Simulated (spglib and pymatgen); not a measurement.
**Sr$_{2}$H$_{6}$Os: one structure**

A powder of Sr₂H₆Os is cubic.

Simulated powder pattern, Cu Kα, λ = 1.54184 Å (kinematic, ideal powder, no thermal factors, no anomalous dispersion; the 18 strongest lines at most, above 1 %, up to 2θ = 90°):

| 2θ (°) | I/Imax (%) |
|---|---|
| 20.17 | 62 |
| 33.24 | 100 |
| 39.19 | 35 |
| 47.71 | 19 |
| 52.30 | 15 |
| 59.38 | 38 |
| 63.39 | 12 |
| 69.77 | 12 |
| 73.48 | 12 |
| 79.51 | 17 |
| 83.06 | 4.3 |
| 88.94 | 4.5 |

Problem. Index the lines and give the lattice centring and cell parameters.

Solution. With 1/d² = (h² + k² + l²)/a², the values of sin²θ stand in the ratios 3 : 8 : 11 : 16 : 19 : 24 : 27 : 32 : 35 : 40 : 43 : 48. Centring F, a = 7.6246 Å, b = 7.6246 Å, c = 7.6246 Å, α = 90.00°, β = 90.00°, γ = 90.00°. Lines: 20.17° (111), 33.24° (220), 39.19° (311), 47.71° (400), 52.30° (331), 59.38° (422), 63.39° (511)+(333), 69.77° (440), 73.48° (531), 79.51° (620), 83.06° (533), 88.94° (444). The structure behind the pattern has space group Fm-3m (No. 225); the lines alone need not fix it.

The structure is the DFT-relaxed one (GGA, GGA+U or r2SCAN) of Materials Project entry mp-1078677. Analysis: spglib and pymatgen, 0.01 Å.
